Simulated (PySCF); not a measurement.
Gas-phase reaction: 6 CH₃SiH₃ + C₃H₃ (propargyl) = 3 SiH₄ + 3 (CH₃)₃Si

Energies from PySCF (xtb for GFN2), thermal terms from the rigid-rotor harmonic-oscillator model, ideal gas at 1 bar. † marks an energy on the PBE0/def2-TZVP geometry and frequencies; other levels use their own. MP2 and CCSD(T) freeze the core. Open shells (unrestricted): C₃H₃ (propargyl) (multiplicity 2), (CH₃)₃Si (multiplicity 2); the rest are closed-shell singlets. GFN2 has no spin-polarisation term. (CH₃)₃Si: computed as isolated molecules; such fragments, hydroxides, amides, oligomers or adducts are transient or little studied in the gas. MP2 isn't extrapolated to the basis-set limit. CCSD(T) isn't extrapolated to the basis-set limit. Warning, large T1 diagnostic: C₃H₃ (propargyl) (CCSD(T)/def2-SVP†). Warning, spin contamination: C₃H₃ (propargyl) (CCSD(T)/def2-SVP†, MP2/def2-SVP†, MP2/def2-TZVPP†).

```tsv
level	ΔH°(298 K), kJ
CCSD(T)/def2-SVP†	-2
GFN2-xTB	193
M06-2X/def2-TZVP†	-45
MP2/def2-SVP†	-56
MP2/def2-TZVPP†	(withheld)
PBE/def2-TZVP†	(withheld)
PBE0/def2-QZVP†	-55
PBE0/def2-SVP†	(withheld)
PBE0/def2-TZVP	(withheld)
r2SCAN/def2-TZVP†	-48
ωB97X-V/def2-TZVP†	-16
```

**Question.** Complete the blanks.

**Answer.** 
- MP2/def2-TZVPP†, ΔH°(298 K), kJ: -69
- PBE/def2-TZVP†, ΔH°(298 K), kJ: -41
- PBE0/def2-SVP†, ΔH°(298 K), kJ: -53
- PBE0/def2-TZVP, ΔH°(298 K), kJ: -52
